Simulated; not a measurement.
Relaxation of [Al(Me)2(OH2)]+ (multiplicity 3). Method: PBE/def2-TZVP, unrestricted.

Input for the program:
```yaml
crystal:
  periodic: [false, false, false]
  atoms:
    - { symbol: Al, position_ang: [0.2266, -0.16, 0.1438] }
    - { symbol: C, position_ang: [1.7806, 0.0352, -0.9651] }
    - { symbol: H, position_ang: [2.4374, -0.8348, -0.8812] }
    - { symbol: H, position_ang: [2.4425, 0.875, -0.661] }
    - { symbol: H, position_ang: [1.5641, 0.2026, -2.0533] }
    - { symbol: C, position_ang: [-0.9118, -0.7319, 1.6215] }
    - { symbol: H, position_ang: [-1.6416, -1.558, 1.3225] }
    - { symbol: H, position_ang: [-1.5292, 0.0568, 2.0581] }
    - { symbol: H, position_ang: [-0.3578, -1.1113, 2.4415] }
    - { symbol: O, position_ang: [-1.0737, 0.8869, -0.826] }
    - { symbol: H, position_ang: [-0.9277, 1.3067, -1.7035] }
    - { symbol: H, position_ang: [-2.0095, 1.0328, -0.4973] }
basis:
  gaussian: { orbitals: def2-TZVP }
hamiltonian:
  xc: pbe
total_charge: 1
magnetization:
  spin_polarized: true
  initial_magnetization: 2
relax:
  f_tol: 0.004
  max_steps: 150
  escape_saddle: false
```

Output:

```
[...]
the calculation of the forces begins
reference -10832.91717212 eV, -398.1023632605 hartree; 21, 19 occupied and 157, 159 virtual orbitals, 1122 factors
relax step  20: F+E_penalty+E_count = -10832.91712616 eV  Δ(F+E_penalty+E_count) = +1.027e-4 eV  max|allowed force component| = 4.076e-2 eV/Å  Δτ_max = 0.0308 Å  (34 SCF iters, rejected (line search))
these checks for a lower state are left out or cut short: starts, cluster_reference, orbital_swaps, neighbouring_geometries, increment
integrals: 0.09 GiB planned
1122 factors; their error is unknown
mean field: 0.80 GiB planned
mean field evaluation 256: about -10832.9484 eV, gradient 1.9e-3 eV
mean field -10832.91762667 eV, -398.1023799648 hartree, gradient 1.8e-5 eV, S^2 2.004888; 0 other end points of the search recorded, 0 dependent functions left out
the calculation of the forces begins
reference -10832.91767265 eV, -398.1023816544 hartree; 21, 19 occupied and 157, 159 virtual orbitals, 1122 factors
relax step  21: F+E_penalty+E_count = -10832.91762667 eV  Δ(F+E_penalty+E_count) = -3.978e-4 eV  max|allowed force component| = 1.311e-2 eV/Å  Δτ_max = 0.0154 Å  (33 SCF iters, accepted)
these checks for a lower state are left out or cut short: starts, cluster_reference, orbital_swaps, neighbouring_geometries, increment
integrals: 0.09 GiB planned
1122 factors; their error is unknown
mean field: 0.80 GiB planned
mean field -10832.91795810 eV, -398.1023921446 hartree, gradient 1.3e-5 eV, S^2 2.004874; 0 other end points of the search recorded, 0 dependent functions left out
the calculation of the forces begins
reference -10832.91800406 eV, -398.1023938338 hartree; 21, 19 occupied and 157, 159 virtual orbitals, 1122 factors
relax step  22: F+E_penalty+E_count = -10832.91795810 eV  Δ(F+E_penalty+E_count) = -3.314e-4 eV  max|allowed force component| = 2.623e-2 eV/Å  Δτ_max = 0.0478 Å  (33 SCF iters, accepted)
these checks for a lower state are left out or cut short: starts, cluster_reference, orbital_swaps, neighbouring_geometries, increment
integrals: 0.09 GiB planned
1122 factors; their error is unknown
mean field: 0.80 GiB planned
mean field -10832.91809510 eV, -398.1023971795 hartree, gradient 2.6e-5 eV, S^2 2.004882; 0 other end points of the search recorded, 0 dependent functions left out
the calculation of the forces begins
reference -10832.91814106 eV, -398.1023988685 hartree; 21, 19 occupied and 157, 159 virtual orbitals, 1122 factors
relax step  23: F+E_penalty+E_count = -10832.91809510 eV  Δ(F+E_penalty+E_count) = -1.370e-4 eV  max|allowed force component| = 2.215e-2 eV/Å  Δτ_max = 0.0187 Å  (33 SCF iters, accepted)
these checks for a lower state are left out or cut short: starts, cluster_reference, orbital_swaps, neighbouring_geometries, increment
integrals: 0.09 GiB planned
1122 factors; their error is unknown
mean field: 0.80 GiB planned
mean field -10832.91824636 eV, -398.1024027380 hartree, gradient 2.6e-5 eV, S^2 2.004881; 0 other end points of the search recorded, 0 dependent functions left out
the calculation of the forces begins
reference -10832.91829234 eV, -398.1024044276 hartree; 21, 19 occupied and 157, 159 virtual orbitals, 1122 factors
relax step  24: F+E_penalty+E_count = -10832.91824636 eV  Δ(F+E_penalty+E_count) = -1.513e-4 eV  max|allowed force component| = 1.767e-2 eV/Å  Δτ_max = 0.0286 Å  (32 SCF iters, accepted)
these checks for a lower state are left out or cut short: starts, cluster_reference, orbital_swaps, neighbouring_geometries, increment
integrals: 0.09 GiB planned
1122 factors; their error is unknown
mean field: 0.80 GiB planned
mean field evaluation 288: about -10832.9183 eV, gradient 2.0e-5 eV
mean field -10832.91831325 eV, -398.1024051963 hartree, gradient 2.0e-5 eV, S^2 2.004883; 0 other end points of the search recorded, 0 dependent functions left out
the calculation of the forces begins
reference -10832.91835927 eV, -398.1024068874 hartree; 21, 19 occupied and 157, 159 virtual orbitals, 1122 factors
relax step  25: F+E_penalty+E_count = -10832.91831325 eV  Δ(F+E_penalty+E_count) = -6.689e-5 eV  max|allowed force component| = 1.831e-2 eV/Å  Δτ_max = 0.0251 Å  (32 SCF iters, accepted)
these checks for a lower state are left out or cut short: starts, cluster_reference, orbital_swaps, neighbouring_geometries, increment
integrals: 0.09 GiB planned
1122 factors; their error is unknown
mean field: 0.80 GiB planned
mean field -10832.91834574 eV, -398.1024063901 hartree, gradient 1.9e-5 eV, S^2 2.004876; 0 other end points of the search recorded, 0 dependent functions left out
the calculation of the forces begins
reference -10832.91839175 eV, -398.1024080809 hartree; 21, 19 occupied and 157, 159 virtual orbitals, 1122 factors
relax step  26: F+E_penalty+E_count = -10832.91834574 eV  Δ(F+E_penalty+E_count) = -3.248e-5 eV  max|allowed force component| = 1.642e-2 eV/Å  Δτ_max = 0.0147 Å  (33 SCF iters, accepted)
these checks for a lower state are left out or cut short: starts, cluster_reference, orbital_swaps, neighbouring_geometries, increment
integrals: 0.09 GiB planned
1122 factors; their error is unknown
mean field: 0.80 GiB planned
mean field -10832.91838031 eV, -398.1024076604 hartree, gradient 1.9e-5 eV, S^2 2.004876; 0 other end points of the search recorded, 0 dependent functions left out
the calculation of the forces begins
reference -10832.91842633 eV, -398.1024093519 hartree; 21, 19 occupied and 157, 159 virtual orbitals, 1122 factors
relax step  27: F+E_penalty+E_count = -10832.91838031 eV  Δ(F+E_penalty+E_count) = -3.457e-5 eV  max|allowed force component| = 1.152e-2 eV/Å  Δτ_max = 0.0063 Å  (35 SCF iters, accepted)
these checks for a lower state are left out or cut short: starts, cluster_reference, orbital_swaps, neighbouring_geometries, increment
integrals: 0.09 GiB planned
1122 factors; their error is unknown
mean field: 0.80 GiB planned
mean field -10832.91839634 eV, -398.1024082496 hartree, gradient 1.7e-5 eV, S^2 2.004877; 0 other end points of the search recorded, 0 dependent functions left out
the calculation of the forces begins
reference -10832.91844238 eV, -398.1024099416 hartree; 21, 19 occupied and 157, 159 virtual orbitals, 1122 factors
relax step  28: F+E_penalty+E_count = -10832.91839634 eV  Δ(F+E_penalty+E_count) = -1.603e-5 eV  max|allowed force component| = 1.534e-3 eV/Å  Δτ_max = 0.0087 Å  (33 SCF iters, accepted)
these checks for a lower state are left out or cut short: starts, cluster_reference, orbital_swaps, neighbouring_geometries, increment
integrals: 0.09 GiB planned
1122 factors; their error is unknown
mean field: 0.80 GiB planned
mean field -10832.91839822 eV, -398.1024083189 hartree, gradient 1.5e-5 eV, S^2 2.004878; 0 other end points of the search recorded, 0 dependent functions left out
the calculation of the forces begins
reference -10832.91844427 eV, -398.1024100111 hartree; 21, 19 occupied and 157, 159 virtual orbitals, 1122 factors
relax step  29: F+E_penalty+E_count = -10832.91839822 eV  Δ(F+E_penalty+E_count) = -1.887e-6 eV  max|allowed force component| = 7.406e-4 eV/Å  Δτ_max = 0.0049 Å  (26 SCF iters, accepted)
integrals: 0.09 GiB planned
1122 factors; their error is unknown
mean field: 0.80 GiB planned
mean field evaluation 320: about -10743.0738 eV, gradient 1.3e2 eV
mean field -10832.91839822 eV, -398.1024083189 hartree, gradient 2.5e-5 eV, S^2 2.004878; 1 other end points of the search recorded, 0 dependent functions left out
the calculation of the forces begins
reference -10832.91844427 eV, -398.1024100111 hartree; 21, 19 occupied and 157, 159 virtual orbitals, 1122 factors
Total energy: -10832.91844427 eV, -398.1024100111 hartree
Atom 0 at    -0.316857    -0.709784    -0.675833 Å, force    -0.000052    -0.000741    -0.000138 eV/Å
Atom 1 at     1.638092     0.041114    -0.489292 Å, force    -0.000329    -0.000484     0.000298 eV/Å
Atom 2 at     2.242521    -0.822795    -0.193196 Å, force     0.000498     0.000218     0.000013 eV/Å
Atom 3 at     1.699491     0.878641     0.211227 Å, force     0.000301     0.000200    -0.000066 eV/Å
Atom 4 at     1.765526     0.329170    -1.545275 Å, force     0.000075     0.000011     0.000147 eV/Å
Atom 5 at    -0.528260    -0.804335     1.413652 Å, force    -0.000450     0.000278     0.000038 eV/Å
Atom 6 at    -1.613973    -0.992618     1.423843 Å, force    -0.000260    -0.000128    -0.000182 eV/Å
Atom 7 at    -0.233411     0.126429     1.906305 Å, force     0.000348     0.000453     0.000027 eV/Å
Atom 8 at     0.070600    -1.669370     1.717605 Å, force     0.000329    -0.000316    -0.000254 eV/Å
Atom 9 at    -1.363648     0.910462    -1.148461 Å, force     0.000135    -0.000383     0.000375 eV/Å
Atom 10 at    -2.009038     0.913342    -1.882180 Å, force    -0.000123     0.000546     0.000150 eV/Å
Atom 11 at    -1.351143     1.799743    -0.738395 Å, force    -0.000472     0.000346    -0.000409 eV/Å
Dipole moment:    -0.359340     0.496948    -0.188449 e Å
```

Vibrations at the relaxed geometry, end of the output:

```
Atom 4 at     1.765526     0.329170    -1.545275 Å, force     0.000080    -0.000007     0.000144 eV/Å
Atom 5 at    -0.528260    -0.804334     1.413652 Å, force    -0.000440     0.000369    -0.000032 eV/Å
Atom 6 at    -1.613973    -0.992618     1.423843 Å, force    -0.000257    -0.000128    -0.000185 eV/Å
Atom 7 at    -0.233411     0.126428     1.906305 Å, force     0.000107     0.000246     0.000166 eV/Å
Atom 8 at     0.070600    -1.669370     1.717605 Å, force     0.000315    -0.000307    -0.000216 eV/Å
Atom 9 at    -1.363648     0.910462    -1.148461 Å, force     0.000154    -0.000468     0.000398 eV/Å
Atom 10 at    -2.009038     0.913342    -1.882180 Å, force    -0.000111     0.000573     0.000176 eV/Å
Atom 11 at    -1.351143     1.799743    -0.738395 Å, force    -0.000539     0.000377    -0.000474 eV/Å
Dipole moment:    -0.359338     0.496951    -0.188446 e Å
Vibrations: 60.71 108.47 114.16 144.79 166.23 185.39 256.10 312.84 375.10 436.64 520.14 589.43 597.33 603.95 652.45 949.56 1096.77 1328.55 1328.80 1369.44 1380.77 1588.55 2965.17 2965.93 3099.47 3100.16 3139.41 3141.71 3585.93 3693.97 cm⁻¹, zero-point energy 2.470876 eV
```

Outcome: the intended bonds are there, in a shape that is pyramidal, angles summing to 297°; minimum. At this level the state lies 3.01 eV above the end found at multiplicity 1. <S²> = 2.00. Bonds are judged by distance (1.2 times the sum of covalent radii, 1.32 for bridging hydrogen, 1.5 where pieces are held stiffly; atoms across a flat four-ring of two O, N, S or halogen bridges, and doubly bridged s-block atoms, are not joined).
